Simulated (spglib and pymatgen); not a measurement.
## SmMgIn structure problem

An unreduced description of a crystal follows.

```xyz
9
Lattice="-2.2507 7.0184 5.1019 -1.6704 7.3411 -10.8356 -2.5293 0.2548 8.5959" Properties=species:S:1:pos:R:3 pbc="T T T"
In    -4.6398    10.7854     1.0877
In    -3.2360     6.0527     0.3428
In    -4.0830     8.3383     4.6997
Mg    -3.4592     7.5170     7.4717
Mg    -1.5323     4.1496    -1.2092
Mg    -4.7281    13.0936    -0.7595
Sm    -2.5532     1.9591     5.4974
Sm    -3.0777     9.8970    -1.6432
Sm    -2.1282     5.7244     4.5156
```

**Question.** Reduce this cell to its standard setting and name the space group.

**Answer.** Hexagonal, point group -6m2, Pearson symbol hP9; the primitive cell holds 9 atoms. Sites, in one of the equivalent choices of origin:

Space group P-62m (No. 189); a = b = 7.6178 Å, c = 4.7245 Å, α = β = 90.00°, γ = 120.00°

| atom | site | symmetry | x | y | z |
|---|---|---|---|---|---|
| Sm | 3f | m2m | 0.0000 | 0.5684 | 0.0000 |
| Mg | 3g | m2m | 0.7596 | 0.7596 | 0.5000 |
| In | 2d | -6.. | 0.3333 | 0.6667 | 0.5000 |
| In | 1a | -62m | 0.0000 | 0.0000 | 0.0000 |

The structure is the DFT-relaxed one (GGA, GGA+U or r2SCAN) of Materials Project entry mp-21456. Analysis: spglib and pymatgen, 0.01 Å.
